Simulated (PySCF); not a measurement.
Gas-phase reaction: 2 GaBr3 + C2F4 ⇌ 2 GaF + 3 Br2 + 2 CF

Energies from PySCF (xtb for GFN2), thermal terms from the rigid-rotor harmonic-oscillator model, ideal gas at 1 bar. † marks an energy on the PBE0/def2-TZVP geometry and frequencies; other levels use their own. MP2 freezes the core. Open shells (unrestricted): CF (multiplicity 2, electronic degeneracy 4); the rest are closed-shell singlets. GFN2 has no spin-polarisation term. Spin-orbit splitting is ignored; it lowers the true energy and changes the entropy of CF. B3LYP is the form with VWN-RPA correlation. Br, Ga: all electrons, no relativistic terms. MP2 isn't extrapolated to the basis-set limit; its ΔH°(298 K) is 1593.5 kJ in def2-SVP and 1551.9 kJ in def2-TZVPP. The harmonic model lacks anharmonicity and excited electronic states, which grow with temperature; levels with a mode under 35 cm⁻¹ are left out. Soft modes under 120 cm⁻¹ make the harmonic entropy rough for GaBr3.

| level | ΔE electronic, kJ | ΔH°(298 K), kJ | ΔS°(298 K), J/K | ΔG°(600 K), kJ |
|---|---|---|---|---|
| B3LYP/def2-TZVP† | 1352 | 1319 | 598 | 962 |
| GFN2-xTB | 1365 | 1336 | 584 | 987 |
| HF/def2-TZVP† | 1329 | 1297 | 598 | 939 |
| MP2/def2-SVP† | 1626 | 1594 | 598 | 1236 |
| MP2/def2-TZVPP† | 1584 | 1552 | 598 | 1194 |
| PBE0/def2-QZVP† | 1477 | 1444 | 598 | 1087 |
| r2SCAN/def2-TZVP† | 1519 | 1486 | 598 | 1129 |
| LDA/def2-TZVP† | 1672 | 1640 | 598 | 1282 |
ΔH° is lowest at HF/def2-TZVP† and highest at LDA/def2-TZVP†. No reference value is set beside these.
